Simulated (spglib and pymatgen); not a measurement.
Simulated powder pattern, Co Kα, λ = 1.79026 Å (kinematic, ideal powder, no thermal factors, no anomalous dispersion; the 14 strongest lines at most, above 1 %, up to 2θ = 90°):

```tsv
2θ (°)	I/Imax (%)
12.85	46
16.83	26
21.75	25
28.12	25
30.63	100
34.05	52
35.44	63
39.24	27
40.82	31
42.31	30
45.55	67
46.18	77
49.45	35
56.64	32
```

**Question.** To which candidate does the pattern belong?
A) Y(BRh)4, P4₂/nmc, origin choice 1 (No. 137), a = b = 5.3471 Å, c = 7.4709 Å, α = β = γ = 90.00°
B) Gd3B7W, Cmcm (No. 63), a = 3.4900 Å, b = 16.1410 Å, c = 9.5213 Å, α = β = γ = 90.00°
C) Y3B7W, Cmcm (No. 63), a = 3.4678 Å, b = 15.9954 Å, c = 9.4878 Å, α = β = γ = 90.00°
D) Y(BIr)4, P4₂/n, origin choice 1 (No. 86), a = b = 7.6150 Å, c = 3.9728 Å, α = β = γ = 90.00°

**Answer.** C, Y3B7W, Cmcm (No. 63), a = 3.4678 Å, b = 15.9954 Å, c = 9.4878 Å, α = β = γ = 90.00°

Other candidates: Gd3B7W, DFT-relaxed, Materials Project mp-1190670; Y(BIr)4, DFT-relaxed, Materials Project mp-981396; Y(BRh)4, DFT-relaxed, Materials Project mp-5984.

Structure: Materials Project mp-14373, relaxed with DFT. By spglib and pymatgen, symprec 0.01 Å.
